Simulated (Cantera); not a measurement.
Source: NASA polynomial tables (part measured, part estimated), evaluated in Cantera. Values are per mole of reaction as written; species without (g) are pure solids or liquids, kept so even where they would boil at 1 bar.

Li + HF(g) = H(g) + LiF(g)

```csv
T (K),ΔH° (kJ),ΔS° (J/K),ΔG° (kJ),log10 K,condensed phases
300,149.8,112.1,116.1,-20.22,Li(s)
748,?,?,?,?,Li(l)
798,?,?,?,?,Li(l)
848,145.3,102.6,58.3,-3.59,Li(l)
898,?,?,?,?,Li(l)
948,145.1,102.4,48.0,-2.65,Li(l)
998,145.1,102.4,42.9,-2.25,Li(l)
```

Question: Some entries are withheld; supply them.

Answer: 
- 748, ΔH° (kJ): 145.4
- 748, ΔS° (J/K): 102.8
- 748, ΔG° (kJ): 68.6
- 748, log10 K: -4.79
- 798, ΔH° (kJ): 145.3
- 798, ΔS° (J/K): 102.7
- 798, ΔG° (kJ): 63.4
- 798, log10 K: -4.15
- 898, ΔH° (kJ): 145.2
- 898, ΔS° (J/K): 102.5
- 898, ΔG° (kJ): 53.2
- 898, log10 K: -3.09
